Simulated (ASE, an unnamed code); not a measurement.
**Electronic structure of random rock-salt alloy of NbC and TiC (64 atoms)**

Wanted: forces, charges and levels of random rock-salt alloy of NbC and TiC (64 atoms).

Method: Kohn-Sham DFT, r2SCAN, PAW (set soft_2), plane waves, in the unnamed code.

## 1. Starting point

The cell holds 64 atoms: 20 Nb, 32 C and 12 Ti. Its edges and angles: a = 8.834 Å, b = 8.834 Å, c = 8.834 Å, α = 90.0°, β = 90.0°, γ = 90.0°. It derives from NbC (rock-salt) and TiC, repeated 2×2×2. Rock-salt NbC, 2 x 2 x 2 conventional cells, 12 of 32 Nb sites given to Ti at random (x = 0.375), lattice by Vegard's rule (a = 4.417 Å); not relaxed, displaced by a Gaussian of 0.02 Å.

Before any run, some limits are plain. The host structure and its lattice constant were typed by rule, without a check against the phase diagram.

## 2. Plane-wave single point

The electrons are solved once, with the atoms held.

Contents of input.yaml:

```yaml
crystal:
  lattice:
    - [8.8336, 0.0, 0.0]
    - [0.0, 8.8336, 0.0]
    - [0.0, 0.0, 8.8336]
  atoms:
    - { symbol: Nb, position: [0.00199, 0.99924, 0.00135] }
    - { symbol: C, position: [0.25231, 0.00284, 0.999] }
    - { symbol: Nb, position: [0.99948, 0.25152, 0.2509] }
    - { symbol: C, position: [0.25247, 0.25115, 0.25301] }
    - { symbol: Nb, position: [0.24844, 0.00361, 0.24897] }
    - { symbol: C, position: [0.00267, 0.00276, 0.24676] }
    - { symbol: Nb, position: [0.24731, 0.2541, 0.99803] }
    - { symbol: C, position: [0.00019, 0.25347, 0.99863] }
    - { symbol: Nb, position: [0.99906, 0.99993, 0.49986] }
    - { symbol: C, position: [0.25243, 0.00218, 0.49772] }
    - { symbol: Nb, position: [0.99944, 0.2538, 0.75142] }
    - { symbol: C, position: [0.25123, 0.25203, 0.75189] }
    - { symbol: Ti, position: [0.25189, 0.99709, 0.75044] }
    - { symbol: C, position: [0.99955, 0.00443, 0.7492] }
    - { symbol: Nb, position: [0.25131, 0.25077, 0.49707] }
    - { symbol: C, position: [0.99953, 0.24403, 0.49992] }
    - { symbol: Nb, position: [0.00309, 0.50025, 0.99634] }
    - { symbol: C, position: [0.25133, 0.49901, 0.99666] }
    - { symbol: Nb, position: [0.99523, 0.7529, 0.24904] }
    - { symbol: C, position: [0.24918, 0.74921, 0.25142] }
    - { symbol: Nb, position: [0.25228, 0.50181, 0.249] }
    - { symbol: C, position: [0.00187, 0.50387, 0.25168] }
    - { symbol: Nb, position: [0.25088, 0.75171, 0.99921] }
    - { symbol: C, position: [0.00201, 0.74946, 0.99929] }
    - { symbol: Nb, position: [0.00416, 0.49871, 0.50005] }
    - { symbol: C, position: [0.2457, 0.49909, 0.49899] }
    - { symbol: Ti, position: [0.00393, 0.75317, 0.7473] }
    - { symbol: C, position: [0.24862, 0.75022, 0.7483] }
    - { symbol: Ti, position: [0.24831, 0.50049, 0.7483] }
    - { symbol: C, position: [0.00462, 0.50143, 0.74444] }
    - { symbol: Nb, position: [0.25009, 0.75053, 0.50082] }
    - { symbol: C, position: [0.99634, 0.75156, 0.50041] }
    - { symbol: Ti, position: [0.50318, 0.9972, 0.9997] }
    - { symbol: C, position: [0.75081, 0.99704, 0.99743] }
    - { symbol: Ti, position: [0.50092, 0.24539, 0.2496] }
    - { symbol: C, position: [0.74711, 0.24813, 0.25008] }
    - { symbol: Nb, position: [0.74714, 0.00106, 0.24906] }
    - { symbol: C, position: [0.49752, 0.00294, 0.24782] }
    - { symbol: Nb, position: [0.75158, 0.24957, 0.99908] }
    - { symbol: C, position: [0.49923, 0.24514, 0.0016] }
    - { symbol: Ti, position: [0.49969, 0.00136, 0.49722] }
    - { symbol: C, position: [0.74892, 0.0027, 0.50029] }
    - { symbol: Nb, position: [0.49856, 0.25025, 0.74978] }
    - { symbol: C, position: [0.74453, 0.25146, 0.75067] }
    - { symbol: Nb, position: [0.7516, 0.0007, 0.74797] }
    - { symbol: C, position: [0.50092, 0.9973, 0.75154] }
    - { symbol: Ti, position: [0.74943, 0.247, 0.50073] }
    - { symbol: C, position: [0.49981, 0.25285, 0.49832] }
    - { symbol: Nb, position: [0.50257, 0.50026, 0.00277] }
    - { symbol: C, position: [0.74798, 0.50167, 0.00037] }
    - { symbol: Ti, position: [0.50015, 0.74808, 0.2502] }
    - { symbol: C, position: [0.7504, 0.75164, 0.25296] }
    - { symbol: Ti, position: [0.75194, 0.49919, 0.25096] }
    - { symbol: C, position: [0.50393, 0.49547, 0.24802] }
    - { symbol: Ti, position: [0.75155, 0.74901, 0.00251] }
    - { symbol: C, position: [0.49746, 0.7464, 0.00221] }
    - { symbol: Nb, position: [0.49882, 0.50006, 0.49943] }
    - { symbol: C, position: [0.74934, 0.50038, 0.5042] }
    - { symbol: Ti, position: [0.4967, 0.74877, 0.75087] }
    - { symbol: C, position: [0.75345, 0.74982, 0.75156] }
    - { symbol: Ti, position: [0.75098, 0.49884, 0.75094] }
    - { symbol: C, position: [0.50068, 0.50038, 0.749] }
    - { symbol: Nb, position: [0.74997, 0.75794, 0.49974] }
    - { symbol: C, position: [0.50022, 0.74924, 0.50379] }
kpoints:
  mp_grid: { grid: [2, 2, 2] }
hamiltonian:
  xc: r2scan
scf:
  occupations: { method: gaussian, width: 0.025 }
output:
  forces: true
  stress: true
  populations: true
  dos:
    method: { smearing: { sigma: 0.08 } }
    de: 0.1
    projected: { site_lists: { C: [C], Nb: [Nb], Ti: [Ti] } }
  eigenvalues: true
  write_density: true
  write_potential: true
  volumetric_format: npy
```

On the command line:

```
$ dft run input.yaml --threads 8 --pin off --max-ram 15872MiB --backend cpu --events-out ev --progress --plain --runs-dir out
```

The program printed:

```text
Engine: dft, aarch64-unknown-linux-gnu
Pseudopotentials: kind: paw
Pseudopotential: Nb, paw, valence charge 13, recommended cutoff 500 eV (meta_gga), Nb.paw
Pseudopotential: C, paw, valence charge 4, recommended cutoff 500 eV (meta_gga), C.paw
Pseudopotential: Ti, paw, valence charge 12, recommended cutoff 500 eV (meta_gga), Ti.paw
[... 6 lines on functional and potentials left out ...]
Crystal: 64 atoms, lattice volume = 689.308 Å³
Basis set: ecut = 500 eV, 17461 PW (Γ), exchange–correlation on 288×288×288 points (64 copies of the dense FFT grid, shifted against one another)
Bands: 330, of which v1, the nominal top of the filled ones, is band 266 counted from 1 (265 counted from 0)
Symmetry: 1 space group operations
Space group: P1 (ITA 1), of the structure as read, at distance tolerance 8.8e-5 Å
k-points: 8
[... 10 lines on functional and potentials left out ...]
Initial density: superposition of atomic densities (neutral atoms: chi_scale 0, normalization atom), corrected by the library's trained network
Initial wavefunctions: pseudopotential atomic-orbital guess
Functional: x = r2scan, c = r2scan; τ floored in thin density (d = 2e-4 eV/Å³)
SCF iter   1: F=—  HF=-129425.101702 eV  |F-HF|=—  |Δ(HF+E_count)|=         —  Δρ=1.68e-2  dr2=3.36e0  dr2_τ=4.88e0  ethr=1.77e-3  ⟨swp⟩=5.0  Hψ=9790  notcnv=0  defer=254
preconditioner: auto → Kerker (q_TF=auto, 2.613 Å⁻¹)  [metal: Δε(μ)=0.003 eV  Ē_g=7.750 eV  σ=0.025 eV  W_gap=0.06  n_scr=202 (ndim 8)  ℏωp=23.5 eV  f_vac=0.000  D(μ)=45.19/eV (n_scr^D=460)]
SCF iter   2: F=—  HF=-129425.858357 eV  |F-HF|=—  |Δ(HF+E_count)|=   7.57e-1  Δρ=6.55e-3  dr2=2.38e-1  dr2_τ=6.20e-2  ethr=6.31e-4  ⟨swp⟩=2.0  Hψ=4204  notcnv=0  defer=419
SCF iter   3: F=—  HF=-129425.890669 eV  |F-HF|=—  |Δ(HF+E_count)|=   3.23e-2  Δρ=3.58e-3  dr2=7.48e-2  dr2_τ=5.54e-3  ethr=4.48e-5  ⟨swp⟩=2.1  Hψ=3106  notcnv=0  defer=419
SCF iter   4: F=—  HF=-129425.911144 eV  |F-HF|=—  |Δ(HF+E_count)|=   2.05e-2  Δρ=1.22e-3  dr2=1.01e-2  dr2_τ=1.15e-3  ethr=1.41e-5  ⟨swp⟩=2.0  Hψ=3019  notcnv=0  defer=419
SCF iter   5: F=—  HF=-129425.915510 eV  |F-HF|=—  |Δ(HF+E_count)|=   4.37e-3  Δρ=6.23e-4  dr2=5.04e-3  dr2_τ=2.87e-4  ethr=1.91e-6  ⟨swp⟩=2.0  Hψ=4370  notcnv=0  defer=419
SCF iter   6: F=—  HF=-129425.915663 eV  |F-HF|=—  |Δ(HF+E_count)|=   1.53e-4  Δρ=2.55e-4  dr2=5.75e-4  dr2_τ=2.33e-5  ethr=9.46e-7  ⟨swp⟩=2.0  Hψ=2975  notcnv=0  defer=419
SCF iter   7: F=—  HF=-129425.915988 eV  |F-HF|=—  |Δ(HF+E_count)|=   3.25e-4  Δρ=8.53e-5  dr2=7.52e-5  dr2_τ=7.18e-6  ethr=1.08e-7  ⟨swp⟩=2.0  Hψ=3328  notcnv=0  defer=419
SCF iter   8: F=—  HF=-129425.917092 eV  |F-HF|=—  |Δ(HF+E_count)|=   1.10e-3  Δρ=4.19e-5  dr2=1.58e-5  dr2_τ=1.02e-6  ethr=1.41e-8  ⟨swp⟩=2.0  Hψ=3634  notcnv=0  defer=419
SCF iter   9: F=—  HF=-129425.917096 eV  |F-HF|=—  |Δ(HF+E_count)|=   3.91e-6  Δρ=1.87e-5  dr2=3.27e-6  dr2_τ=3.21e-7  ethr=2.97e-9  ⟨swp⟩=2.0  Hψ=4268  notcnv=0  defer=419
SCF iter  10: F=—  HF=-129425.917096 eV  |F-HF|=—  |Δ(HF+E_count)|=   7.72e-7  Δρ=6.97e-6  dr2=5.64e-7  dr2_τ=7.06e-8  ethr=6.14e-10  ⟨swp⟩=2.0  Hψ=3318  notcnv=0  defer=419
SCF iter  11: F=-129425.917097 eV  HF=-129425.917097 eV  |F-HF|=3.19e-8  |Δ(HF+E_count)|=   1.99e-7  Δρ=2.89e-6  dr2=9.14e-8  dr2_τ=6.24e-9  ethr=1.88e-11  ⟨swp⟩=14.4  Hψ=18045  notcnv=0
SCF 1 converged in 11 iterations: F = -129425.917097 eV  dr2 = 9.14e-8
  greatest PAW one-centre occupation: 1.001 electrons in one spin orbital (limit 2), on the Ti atom at site 28 (counted from 0), in its partial waves of l = 1
SCF converged after 11 iterations
Free energy (F): -129425.917097 eV
Harris-Foulkes:  -129425.917097 eV  (|F-HF|=3.19e-8)
Internal energy: -129425.905089 eV  (E = F + TS)
E sigma→0 (E₀):  -129425.911093 eV
Entropy (-TS):   -0.012008 eV (-0.188 meV/atom)
Fermi energy:    17.636768 eV
--- Per-component energies (eV) ---
  E_band       = -2396.167285
  E_kinetic    = 14053.780533
  E_local      = -23293.090166  (includes V_loc(G=0)·N_el)
  E_nonlocal   = 3234.553825
  E_hartree    = 8032.822067
  E_xc         = -6087.282189
  E_vxc        = -8493.006042  (∫ρ·V_xc dr)
  E_paw        = -77668.200350  (= ΣΔE_a)
  E_vpaw       = -4474.302345  (= ΣTr[D̂ρ^β])
  E_aug_tail   = 0.001324  (compensation charges beyond the density's cutoff)
  E_vtau       = 510.254403  (kinetic-family band-sum trace: ∫τ·v_τ [+ j·A + Jᵃ·Aᵃ] dr)
  E_ewald      = -47690.807272
  E_core_change = -7.682859  (= ΣΔE_core)
  E_smearing   = -0.012008  (= −TS)
  E_closure    = 0.000000  (closes the sum)
  Σ components = -129425.917097   (vs F -129425.917097, Δ=0.00e0)
--- Forces (eV/Å), atoms counted from 1 ---
  atom   1  Nb    -0.31121094     0.30944490    -0.22923560
  atom   2  C      0.28511657    -0.39198741    -0.45394148
  atom   3  Nb    -0.14313533    -0.19681517    -0.52759971
  atom   4  C      0.28368730     0.00653611    -0.41199873
  atom   5  Nb     0.71522641    -0.24502547    -0.04772596
  atom   6  C     -0.53627496    -0.20622669     0.42648085
  atom   7  Nb     0.15214038    -0.70542847     0.45644899
  atom   8  C     -0.13573730    -0.25208619     0.12027095
  atom   9  Nb     0.39608430     0.39280615    -0.38297213
  atom  10  C      0.13866614    -0.26114200     0.64586407
  atom  11  Nb     0.06022524    -0.44341063    -0.08258993
  atom  12  C     -0.16527937    -0.15791136    -0.46972033
  atom  13  Ti     0.05388371     0.52726275    -0.01189413
  atom  14  C      0.63599224    -0.81333686    -0.00347989
[...]
atom  63  Nb    -0.63390102    -1.18769237     0.39249657
  atom  64  C     -0.17210610     0.60684996    -0.40353404
  max |Σ_I F_I| component: 5.96e-5 eV/Å
--- Stress (GPa, compression-positive) ---
        3.636326      -0.139256       0.032871
       -0.139256       3.630918       0.037080
        0.032871       0.037080       3.693657
  P = ⅓ Tr σ = 3.6536 GPa (36.536 kbar)
--- Band table (eV; the first three rows and the last of 8) ---
  k-point 0: bands = ["-42.1283", "-42.1217", "-42.1108", "-42.1076", [... 314 levels ...], "20.2788", "20.3115", "20.3172", "20.3693", "20.3874", "20.4827", "20.5151", "20.5597", "20.5726", "20.5955", "20.6286", "20.6491"]
[...]
--- Löwdin populations: 64 sites ---
  site symbol       q [e]
     0     Nb     12.2906
     1      C      4.7392
     2     Nb     12.3040
[...]
63      C      4.7677
  spilling = 0.002949 (of n_electrons = 532.000000)
```

It took 77 s on 8 threads of Arm Neoverse V2, shared host; peak memory 11 GiB.

Numbers from this run:

- free energy: -129425.9171 eV
- free energy per atom: -2022.2800 eV/atom
- SCF cycles: 11
- pressure: 3.654 GPa
- r.m.s. force component: 0.3796 eV/Å
- longest force: 1.402 eV/Å
- Fermi energy: 17.64 eV
- levels partly filled by over 2 per cent: 11
- spilling of the projection: 0.002949

Length of the force by element:

```tsv
element	coordination	atoms	mean length of the force (eV/Å)	spread	least	most
C	all	32	0.650	0.244	0.160	1.12
Nb	all	20	0.606	0.286	0.148	1.40
Ti	all	12	0.501	0.144	0.212	0.709
```

Löwdin charges by element (they lack the spilled electrons, 0.025 e an atom on average):

```tsv
element	coordination	atoms	mean charge (e)	spread	least	most
C	all	32	-0.745	0.0392	-0.807	-0.657
Nb	all	20	0.715	0.0091	0.693	0.727
Ti	all	12	0.925	0.0044	0.919	0.934
```

Charge against the make-up of the first shell:

```tsv
Nb neighbours of C	atoms	mean charge (e)
2	5	-0.803
3	9	-0.769
4	9	-0.738
5	7	-0.705
6	2	-0.66
```

Density of states as counts of states in windows of 0.5 eV (from the Fermi level), total and the larger projections:

```tsv
from (eV)	to (eV)	total	C p	Nb d	Ti d
-10	-8	0.0	0.0	0.0	0.0
-8	-7.5	0.5	0.2	0.2	0.0
-7.5	-7	0.9	0.4	0.3	0.1
-7	-6.5	7.3	3.2	2.5	0.5
-6.5	-6	9.1	4.2	3.1	0.6
-6	-5.5	17.9	8.7	5.8	1.1
-5.5	-5	15.6	8.6	4.6	0.8
-5	-4.5	23.5	11.8	8.9	1.4
-4.5	-4	39.2	20.5	12.4	4.3
-4	-3.5	28.8	13.6	9.3	4.9
-3.5	-3	23.2	11.2	5.9	5.2
-3	-2.5	15.4	8.0	2.3	4.6
-2.5	-2	3.0	0.9	1.3	0.8
-2	-1.5	5.2	3.1	1.2	0.7
-1.5	-1	6.4	3.7	1.6	1.0
-1	-0.5	1.0	0.1	0.5	0.4
-0.5	0	14.1	4.4	6.4	2.9
0	0.5	16.4	5.0	6.5	4.0
0.5	1	9.4	0.6	4.2	4.3
1	1.5	8.2	0.5	3.8	3.8
1.5	2	32.1	6.2	11.7	13.1
```

The curve was stored every 0.10 eV, coarse against its broadening of 0.08 eV, so these counts are rough.

Between -26 and -10 eV lie 64 more states.

The stored curve holds about 275 of the 532 electrons; the rest, give or take the few that broadening carries across the Fermi level, lie in deeper levels below its range.

The levels nearest the highest filled one (over half full), pooled over k-points and spins:

```tsv
level less the highest filled one (eV)	occupation
-0.0284	1.98
-0.0229	1.95
-0.0116	1.82
-0.0107	1.80
-0.0073	1.73
0	1.51
0.0131	0.958
0.0136	0.937
0.0193	0.688
0.0314	0.277
0.0351	0.195
0.042	0.092
```

Electrostatic potential energy in the ac plane at fractional y = 0.001, with atoms of Nb and C and Ti within 0.2 Å of it. With pseudopotentials it is smooth inside the atoms' cores, unlike the true potential.

Values in eV, 13 rows by 16 columns, each cell a mean:
```
-47 -12  12  -8 -22  10   8 -13 -17  -2  14 -11 -23   9   3 -36
  6  13  16  11   8  15  16  11   9  15  15   8   5  13  15   8
-23  10   7 -15 -18  -3  14 -11 -24   9   3 -39 -48 -13  12 -11
-37   7   5 -17 -21  -5  13 -19 -35   6  -1 -49 -58 -20  10 -22
  8  15  15   7   4  13  17  13  11  16  13  -1  -5   8  15  10
-35  -4  14   3  -6  13  10  -8 -11   4  15  -1  -8  12   5 -28
-63 -21  10 -26 -49   4   3 -19 -22  -7  12 -30 -45   4  -5 -55
-17   4  15   8   3  15  12  -2  -5   8  16   8   5  14  10 -12
  5  14   9 -13 -19   4  16   9   6  15   9 -14 -18   4  15   9
-48   2  -6 -55 -63 -20   9 -31 -45   5  -6 -57 -62 -20  10 -26
-10  11   5 -27 -34  -3  14   0  -6  13   5 -28 -33  -3  14   0
 -7   8  15  11   8  15  15   6   2  11  16  11   9  15  13  -2
-59 -21  10 -20 -39   6   5 -17 -21  -7  12 -21 -36   5  -1 -49
```
Columns run along a (8.8 Å; values clipped at the 3rd and 97th percentile), rows up along c (8.8 Å). Atoms in or near the plane, at fractional coordinates: Nb at (0.00, 0.00), C at (0.25, 0.00), Nb at (0.25, 0.25), C at (0.00, 0.25), Nb at (0.00, 0.50), C at (0.25, 0.50), Ti at (0.25, 0.75), C at (0.00, 0.75), Ti at (0.50, 0.00), C at (0.75, 0.00), Nb at (0.75, 0.25), C at (0.50, 0.25), Ti at (0.50, 0.50), C at (0.75, 0.50) and more.

Valence density in the ac plane at fractional y = 0.001, with atoms of Nb and C and Ti within 0.2 Å of it. It is the smooth field of the valence electrons, not physical close to the nuclei.

Ten even steps from '0' (0.19 × 1e0 e/Å³) to '9' (9.50 × 1e0 e/Å³), each cell a mean:
```
5410011100048720011110024
2100000000012200000000002
0000000000000000000000000
0000001000000000001100000
1000036410001100024420001
1100179720011110135441001
1100158610011100035531001
0000012100000000012210000
0000000000000000000000000
1000000000000000000000001
4200001100025410001100013
4410011100159830011110035
4310011100058720011110024
2100000000013200000000002
0000000000000000000000000
0000001000000000001100000
1000134310001100024420001
1100254420011100134530001
1100145410011100034530001
1000022200000000012210000
0000000000000000000000000
1000000000001000000000001
4310011100025510001100013
4410011100059930011110025
```
Columns run along a (8.8 Å), rows up along c (8.8 Å). Atoms in or near the plane, at fractional coordinates: Nb at (0.00, 0.00), C at (0.25, 0.00), Nb at (0.25, 0.25), C at (0.00, 0.25), Nb at (0.00, 0.50), C at (0.25, 0.50), Ti at (0.25, 0.75), C at (0.00, 0.75), Ti at (0.50, 0.00), C at (0.75, 0.00), Nb at (0.75, 0.25), C at (0.50, 0.25), Ti at (0.50, 0.50), C at (0.75, 0.50) and more.

Mean Löwdin charges: C -0.74, Nb +0.71, Ti +0.93 e. The charge on C changes by +0.034 e for each Nb neighbour that takes the place of another kind, on average.

## 3. Structure statistics

Bonds and neighbours are counted at the geometry of the runs.

Density 6.79 g/cm³, 10.77 Å³ an atom.

g(r), total and by pair (bins of 0.2 Å):

```tsv
r (Å)	total	C-C	C-Nb	C-Ti	Nb-Nb	Nb-Ti	Ti-Ti
2.10	1.96	0.00	3.63	4.38	0.00	0.00	0.00
2.30	3.31	0.00	6.90	6.20	0.00	0.00	0.00
2.50	0.00	0.00	0.00	0.00	0.00	0.00	0.00
2.70	0.00	0.00	0.00	0.00	0.00	0.00	0.00
2.90	0.00	0.00	0.00	0.00	0.00	0.00	0.00
3.10	5.24	10.48	0.00	0.00	10.28	10.66	10.11
3.30	0.04	0.05	0.00	0.00	0.13	0.11	0.00
3.50	0.00	0.00	0.00	0.00	0.00	0.00	0.00
3.70	0.44	0.00	0.99	0.70	0.00	0.00	0.00
3.90	1.90	0.00	3.69	3.98	0.00	0.00	0.00
4.10	0.00	0.00	0.00	0.00	0.00	0.00	0.00
4.30	0.32	0.87	0.00	0.00	0.36	0.24	0.99
4.50	1.00	1.77	0.00	0.00	2.31	2.33	1.75
4.70	0.00	0.00	0.00	0.00	0.00	0.00	0.00
4.90	4.15	0.00	8.32	8.33	0.00	0.00	0.00
5.10	0.06	0.00	0.14	0.11	0.00	0.00	0.00
5.30	1.29	2.63	0.00	0.00	2.47	2.77	1.84
5.50	2.23	4.39	0.00	0.00	4.46	4.42	4.91
5.70	0.00	0.00	0.00	0.00	0.00	0.00	0.00
5.90	0.00	0.00	0.00	0.00	0.00	0.00	0.00
6.10	0.05	0.10	0.00	0.00	0.11	0.15	0.00
6.30	1.27	2.54	0.00	0.00	2.28	2.90	1.95
6.50	0.58	0.00	1.15	1.18	0.00	0.00	0.00
6.70	2.35	0.00	4.71	4.69	0.00	0.00	0.00
6.90	1.55	2.95	0.00	0.00	3.21	3.23	3.45
7.10	0.56	1.27	0.00	0.00	0.94	1.09	0.61
7.30	1.90	0.00	3.81	3.81	0.00	0.00	0.00
7.50	0.03	0.05	0.02	0.03	0.00	0.00	0.07
```

Bonds by pair of elements; cutoffs follow the first minimum of g(r), held within bounds set by covalent radii, and pairs that aren't listed don't count as bonded:

```tsv
pair A-B	cutoff (Å)	bonds	mean length (Å)	spread (Å)	shortest (Å)	B about A	A about B
C-Nb	2.81	120	2.21	0.026	2.13	3.75	6
C-Ti	2.76	72	2.21	0.024	2.14	2.25	6
```

How many atoms have how many bonded neighbours:

```tsv
element	mean	6
C	6	32
Nb	6	20
Ti	6	12
```

Bond angles (no mean is given where the spread exceeds 20°):

```tsv
angle	count	mean (°)	spread (°)
C-Nb-C	300	-	-
Nb-C-Ti	228	-	-
Nb-C-Nb	186	-	-
C-Ti-C	180	-	-
Ti-C-Ti	66	-	-
```

First main peaks of g(r), for some of the pairs, lie near 3.12 Å (C-C), 2.21 Å (C-Nb), 2.21 Å (C-Ti), 3.12 Å (Nb-Nb), 3.12 Å (Nb-Ti) and 3.13 Å (Ti-Ti). With the cutoffs above, all C atoms have 6, all Nb atoms have 6 and all Ti atoms have 6 bonded neighbours.

The surroundings of Nb15, picked at random, nearest first, numbered as they follow in the input and with coordinates relative to it.

```tsv
atom	x	y	z	distance (Å)	bonds	Löwdin charge (e)	Fx	Fy	Fz (eV/Å)
Nb15	0.00	0.00	0.00	0.00	6	0.72	0.14	-0.31	0.40
C4	0.01	0.00	-2.16	2.16	6	-0.70	0.28	0.01	-0.41
C26	-0.05	2.19	0.02	2.19	6	-0.70	0.72	0.20	0.38
C48	2.20	0.02	0.01	2.20	6	-0.77	0.35	-0.88	-0.24
C10	0.01	-2.20	0.01	2.20	6	-0.74	0.14	-0.26	0.65
C16	-2.22	-0.06	0.03	2.23	6	-0.70	-0.41	0.98	0.11
C12	0.00	0.01	2.25	2.25	6	-0.74	-0.17	-0.16	-0.47
Nb25	-2.18	2.19	0.03	3.09	6	0.73	-1.14	0.00	0.16
Nb5	-0.03	-2.18	-2.19	3.09	6	0.72	0.72	-0.25	-0.05
Nb57	2.19	2.20	0.02	3.10	6	0.72	0.41	0.10	0.15
```

The column of bonds counts only the pairs C-Nb within 2.81 Å, C-Ti within 2.76 Å; other neighbours, such as metal atoms beside each other in a compound, aren't counted, and periodic images can show an atom twice.

## 4. Outcome

- free energy per atom: -2022.2800 eV/atom
- density: 6.786 g/cm³
- pressure: 3.654 GPa
- r.m.s. force component: 0.3796 eV/Å
- wall time of the 1 DFT run: 77 s

11 levels are partly filled, by over 2 % (on the run's k-points): no clear gap opens at this level. With the cutoffs above, all C atoms have 6, all Nb atoms have 6 and all Ti atoms have 6 bonded neighbours.

**Limits.** The geometry was built by rule, was displaced at random and isn't relaxed at this level: its force components are 0.38 eV/Å r.m.s. The pressure of 3.7 GPa belongs to a cell and atoms that aren't relaxed at this level.

[Logs are printed without paths, hosts, clocks, repeated set-up lines and the standing remarks that a program may print on its own settings, such as how far it seeks lower states.]

[Hosts, paths, dates, database ids (printed as entryN), source tags and the programs' standing remarks are cut or masked in the printed files.]
